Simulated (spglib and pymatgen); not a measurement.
Space group Pnma (No. 62); a = 6.9063 Å, b = 4.3232 Å, c = 7.5240 Å, α = β = γ = 90.00°

| atom | site | symmetry | x | y | z |
|---|---|---|---|---|---|
| Tm | 4c | .m. | 0.0029 | 0.7500 | 0.2953 |
| Ge | 4c | .m. | 0.3093 | 0.2500 | 0.4113 |
| Pt | 4c | .m. | 0.2063 | 0.2500 | 0.0838 |

Q: Which reflections appear in the electron diffraction pattern down [111]?

A: one of each Friedel pair, out to 0.76 1/Å (kinematic intensities, thin crystal, no double diffraction; above 0.5 % of the strongest):

```
hkl      g (1/Å)  d (Å)  I (%)
-------  -------  -----  -----
1 0 -1     0.197  5.088    1.3
0 1 -1     0.267  3.748    1.0
1 1 -2     0.381  2.625     37
2 0 -2     0.393  2.544     81
2 -1 -1    0.394  2.540    100
1 -2 1     0.503  1.989    0.6
2 1 -3     0.544  1.837     11
2 -2 0     0.546  1.832    2.9
3 -1 -2    0.559  1.788    8.3
3 0 -3     0.590  1.696     13
1 2 -3     0.628  1.593    9.4
3 -2 -1    0.648  1.542     32
3 1 -4     0.724  1.380     53
4 -1 -3    0.740  1.351     19
1 -3 2     0.757  1.321     12
2 2 -4     0.762  1.312     16
```

Coordinates from mp-1102110 of the Materials Project (computed, not measured). Analysis: spglib and pymatgen, 0.01 Å.
